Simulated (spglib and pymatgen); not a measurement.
**La2Ga7Au: one structure**

A powder of La$_{2}$Ga$_{7}$Au is tetragonal.

Simulated powder pattern, Mo Kα, λ = 0.71073 Å (kinematic, ideal powder, no thermal factors, no anomalous dispersion; the 18 strongest lines at most, above 1 %, up to 2θ = 45°):

```tsv
2θ (°)	I/Imax (%)
3.90	22
13.03	32
14.93	90
15.21	100
18.47	83
20.42	27
21.69	39
23.83	51
26.24	30
27.03	16
28.64	35
30.32	12
30.47	28
35.74	15
36.86	19
39.23	12
41.53	13
42.07	13
```

Question: Index the lines and give the lattice centring and cell parameters.

Answer: Centring P, a = 4.428 Å, b = 4.428 Å, c = 10.439 Å, α = 90.00°, β = 90.00°, γ = 90.00°. Lines: 3.90° (001), 13.03° (110), 14.93° (103), 15.21° (112), 18.47° (200), 20.42° (114), 21.69° (105), 23.83° (213), 26.24° (220), 27.03° (116), 28.64° (215), 30.32° (303), 30.47° (312), 35.74° (323), 36.86° (208), 39.23° (325), 41.53° (228), 42.07° (420). The structure behind the pattern has space group P4mm (No. 99); the lines alone need not fix it.

Structure: Materials Project mp-1223761, relaxed with DFT. Worked out with spglib and pymatgen to 0.01 Å.
